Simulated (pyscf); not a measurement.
# Four-centre exchange: H₃Ge–S–GeH₃ (SMILES [GeH3][S][GeH3]) + HBr (SMILES Br) → H₃Ge–Br (SMILES [GeH3][Br]) + HS–GeH₃ (SMILES [SH][GeH3])

Gas phase, singlet surface, charge 0. Bonds broken: Ge1–S2, Br10–H11. Bonds formed: Ge1–Br10, S2–H11. Structures and frequencies: ωB97X-D3(BJ)/def2-SVP in PySCF.

Transition state (Å):

```xyz
11

Ge    -2.4923     0.7208    -0.0702
S     -0.9226    -0.9951     0.7439
Ge     0.8008    -0.2175    -0.5206
H     -2.9178    -0.3766    -1.1032
H     -3.7378     0.9539     0.7779
H     -1.8716     1.8074    -0.9494
H      2.0319    -0.9920    -0.0511
H      0.3910    -0.6009    -1.9430
H      0.8694     1.2815    -0.2682
Br    -1.1887     2.0261     1.9362
H     -0.6219    -0.1884     1.8110
```

One imaginary mode, 168i cm⁻¹; descent along it reached the two sides named, in the forms told below.

```
bond      change  reactant side (Å)  saddle  product side
--------  ------  -----------------  ------  ------------
Ge1–S2    breaks              2.233   2.464           3.6
Br10–H11  breaks              1.437   2.289           2.9
Ge1–Br10   forms                3.9     2.7         2.317
S2–H11     forms              2.340   1.371         1.346
```

Electronic energies relative to the separated reactants (kcal/mol):

```
level                   barrier  reaction energy  reverse barrier
----------------------  -------  ---------------  ---------------
ωB97X-D3(BJ)/def2-TZVP     17.7             -7.0             24.6
PBE/def2-TZVP              17.6             -7.5             25.1
r²SCAN/def2-TZVP           18.4             -7.4             25.9
B3LYP-D3(BJ)/def2-TZVP     17.3             -7.5             24.9
PBE0-D3(BJ)/def2-TZVP      17.1             -7.1             24.2
M06-2X/def2-TZVP           17.8             -8.8             26.6
ωB97M-D3(BJ)/def2-TZVP     20.6             -7.7             28.3
HF/def2-TZVP               32.6            -11.4             44.1
```

With ωB97M-D3(BJ)/def2-TZVP energies and thermal terms (ideal gas, 1 atm, RRHO with modes under 100 cm⁻¹ raised to 100, one conformer, R ln 2 for chiral ones without a mode under 150 cm⁻¹), in kcal/mol:

| T (K) | ΔH‡ | ΔG‡ | ΔH | ΔG |
|---|---|---|---|---|
| 298 | 21.4 | 32.0 | -7.4 | -8.4 |
| 600 | 21.4 | 42.8 | -7.9 | -9.2 |
| 900 | 21.5 | 53.5 | -8.3 | -9.8 |
| 1200 | 21.8 | 64.1 | -8.6 | -10.2 |

On the reactant side the descent ends in a complex, 5.4 kcal/mol under the separated species and 23.1 kcal/mol under the saddle at ωB97X-D3(BJ)/def2-TZVP. On the product side the descent ends in a complex (not fully relaxed), 5.3 kcal/mol under the separated species and 29.9 kcal/mol under the saddle at ωB97X-D3(BJ)/def2-TZVP. One saddle was located; it need not be the lowest between these sides. Elements up to Kr have no core potential and no relativistic terms here.
